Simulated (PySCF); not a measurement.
H4O4Zr, singlet, geometry from GFN2-xTB (such geometries of metal compounds can be far from the true shape) (core potentials on Zr). Base run: DF-CAMB3LYP/def2-SVP (PySCF).

Here is a job for PySCF.
```python
from pyscf import gto, scf, dft

mol = gto.M(
    atom='''
Zr   -0.000000   -0.000000    0.000000
O     1.497815   -0.632841   -0.965485
H     2.391839   -0.491399   -0.624992
O     0.634016    0.493746    1.711823
H     0.343261    1.321480    2.118689
O    -0.849443    1.528650   -0.719566
H    -1.701134    1.445697   -1.170080
O    -1.282388   -1.389555   -0.026771
H    -1.033967   -2.275778   -0.323617
''',
    basis='def2-svp',
    ecp={'Zr': 'def2-svp'},
    charge=0,
    spin=0,
    verbose=3,
)

mf = dft.RKS(mol)
mf.xc = 'camb3lyp'
mf = mf.density_fit(auxbasis='def2-universal-jkfit')
mf.kernel()
```

Each row names what was changed in the base input (with any setting that the change needs).

```tsv
change	basis functions	E (Eh)	HOMO (eV)	HOMO-LUMO gap (eV)	core-seconds (rough)
base	107	-350.22111	-10.08	10.42	8
basis = LANL2DZ	?	?	?	?	5
basis = def2-SV(P)	88	-350.15461	-10.09	10.44	6
basis = def2-SVPD	158	-350.25818	-10.49	10.51	10
basis = def2-TZVP	?	?	-10.36	?	10
basis = def2-TZVPD	236	-350.61290	-10.43	10.37	20
basis = def2-TZVPP	236	-350.62062	-10.36	10.45	20
```

Question: Fill in the missing entries.

Answer: 
- basis = LANL2DZ, basis functions: 66
- basis = LANL2DZ, E (Eh): -349.95338
- basis = LANL2DZ, HOMO (eV): -10.28
- basis = LANL2DZ, HOMO-LUMO gap (eV): 10.86
- basis = def2-TZVP, basis functions: 188
- basis = def2-TZVP, E (Eh): -350.60753
- basis = def2-TZVP, HOMO-LUMO gap (eV): 10.49

Totals compare only among sets that treat the same electrons; sets with core potentials leave the core out.
